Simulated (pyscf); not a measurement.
9 silicon, germanium or tin steps of one kind (four-centre exchange, closed-shell): barrier in kJ/mol, from the separated reactants or the lowest minimum found. Single points on ωB97X-D3(BJ)/def2-SVP structures (PySCF, gas phase). Functionals in def2-TZVP; the last column is ωB97M-D3(BJ)/def2-TZVP. Rows were drawn at random from the steps of this kind and element class whose saddle was verified and whose references are stable.

| step | PBE | M06-2X | PBE0-D3(BJ) | ωB97M-D3(BJ) |
|---|---|---|---|---|
| `[OH][AsH2]` + `[OH][SiH3]` → `[SiH3][O][AsH2]` + `[OH2]` | 78.5 | 87.9 | 81.1 | 90.9 |
| `[SiH3][O][SiH3]` + `[OH][SiH3]` → `[SiH3][O][SiH2][O][SiH3]` + `[H][H]` | [?] | 132.0 | 121.2 | 131.2 |
| `[CH3][CH2][O][SiH3]` + `[OH][SiH3]` → `[CH3][CH2][O][SiH2][O][SiH3]` + `[H][H]` | 119.8 | 131.5 | 121.6 | 131.9 |
| `[NH2][SiH]([SiH3])[Cl]` + `[H][H]` → `[NH2][SiH2][Cl]` + `[SiH4]` | 261.2 | 301.3 | 271.7 | 288.8 |
| `[CH3][SiH2][CH3]` + `[H][H]` → `[CH4]` + `[CH3][SiH3]` | 266.4 | 304.0 | 277.2 | 295.4 |
| `[SiH3][AsH][SiH3]` + `[OH2]` -> `[OH][SiH2][AsH][SiH3]` + `[H][H]` | 125.7 | 147.4 | 135.6 | 145.4 |
| `[OH][SiH2][OH]` + `[SH2]` → `[OH][SiH]([OH])[SH]` + `[H][H]` | 141.7 | 175.8 | 151.9 | 177.2 |
| `[NH2][SiH2][NH2]` + `[OH2]` → `[NH3]` + `[NH2][SiH2][OH]` | 62.9 | 79.5 | 71.0 | 79.8 |
| `[F][SiH2][O][SiH3]` + `[FH]` → `[F][SiH]([F])[O][SiH3]` + `[H][H]` | [?] | 107.5 | 95.2 | 101.9 |

Problem. What belongs in the gaps?

Solution. 
- `[SiH3][O][SiH3]` + `[OH][SiH3]` → `[SiH3][O][SiH2][O][SiH3]` + `[H][H]`, PBE: 118.2
- `[F][SiH2][O][SiH3]` + `[FH]` → `[F][SiH]([F])[O][SiH3]` + `[H][H]`, PBE: 79.6

Differences from the last column (kJ/mol): PBE: mean -21.0, median -19.7, mean size 21.0, lower in 9 of 9; M06-2X: mean +2.7, median +0.8, mean size 3.8, lower in 4 of 9; PBE0-D3(BJ): mean -12.9, median -10.0, mean size 12.9, lower in 9 of 9. PBE is closest for row 3 (12.2 kJ/mol apart) and farthest for row 7 (35.5 kJ/mol). PBE, r²SCAN and M06-2X carry no added dispersion term. The last column is a level with limits of its own. Each barrier is that of the saddle found. Elements up to Kr have no core potential and no relativistic terms here.
